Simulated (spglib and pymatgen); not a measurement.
## Pr₂TeO₂: one structure

The cell below is in an arbitrary setting: basis, origin, orientation and order of atoms are not standard.

```cif
data_O2Pr2Te
_chemical_formula_sum 'O2 Pr2 Te1'
_space_group_name_H-M_alt 'P 1'
_space_group_IT_number 1
_cell_length_a 7.13202
_cell_length_b 9.18547
_cell_length_c 7.13202
_cell_angle_alpha 66.869
_cell_angle_beta 47.884
_cell_angle_gamma 25.269
loop_
_space_group_symop_operation_xyz
  'x, y, z'
loop_
_atom_site_label
_atom_site_type_symbol
_atom_site_fract_x
_atom_site_fract_y
_atom_site_fract_z
_atom_site_occupancy
O1 O 0.58945 0.33046 0.49475 1
O2 O 0.08945 0.33046 0.99475 1
Pr1 Pr 0.49903 0.83046 0.90433 1
Pr2 Pr 0.17987 0.83046 0.58517 1
Te1 Te 0.83945 0.83046 0.24475 1
```

**Question.** What is the symmetry of this crystal? Give space group, standard cell and sites.

**Answer.** Tetragonal, point group 4/mmm, Pearson symbol tI10; the primitive cell holds 5 atoms. Sites, in one of the equivalent choices of origin:

Space group I4/mmm (No. 139); a = b = 4.0931 Å, c = 13.0367 Å, α = β = γ = 90.00°

```json
[
 {"atom": "Pr", "site": "4e", "symmetry": "4mm", "x": "0.0000", "y": "0.0000", "z": "0.3404"},
 {"atom": "Te", "site": "2a", "symmetry": "4/mmm", "x": "0.0000", "y": "0.0000", "z": "0.0000"},
 {"atom": "O", "site": "4d", "symmetry": "-4m2", "x": "0.0000", "y": "0.5000", "z": "0.2500"}
]
```

Structure: Materials Project mp-16032, relaxed with DFT. By spglib and pymatgen, symprec 0.01 Å.
